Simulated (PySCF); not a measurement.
Ligand exchange on a metal centre used in film growth or etching (Zr F-OH). Gas-phase values, no solvent. One relaxed conformer stands for each flexible species; it need not be the lowest.

Level of theory: B3LYP-D3(BJ)/def2-TZVP // r2SCAN-D4/def2-SVP in PySCF. B3LYP has the VWN-RPA correlation part, as in Gaussian. 

```
species                                  mean distance from the central atom to its bonded neighbours (Å)  LUMO (eV)  HOMO (eV)
---------------------------------------  ----------------------------------------------------------------  ---------  ---------
0 of 4 F replaced by OH ([Zr(F)4])                                                                  1.901      -1.67     -11.91
1 of 4 F replaced by OH                                                                             1.909      -1.02      -9.98
2 of 4 F replaced by OH ([Zr(F)2(OH)2])                                                             1.918      -0.70        ___
3 of 4 F replaced by OH ([Zr(F)(OH)3])                                                                ___      -0.49      -8.64
4 of 4 F replaced by OH ([Zr(OH)4])                                                                   ___      -0.27      -8.19
```

**Question.** What belongs in the gaps?

**Answer.** 
- 2 of 4 F replaced by OH ([Zr(F)2(OH)2]), HOMO (eV): -9.30
- 3 of 4 F replaced by OH ([Zr(F)(OH)3]), mean distance from the central atom to its bonded neighbours (Å): 1.926
- 4 of 4 F replaced by OH ([Zr(OH)4]), mean distance from the central atom to its bonded neighbours (Å): 1.933
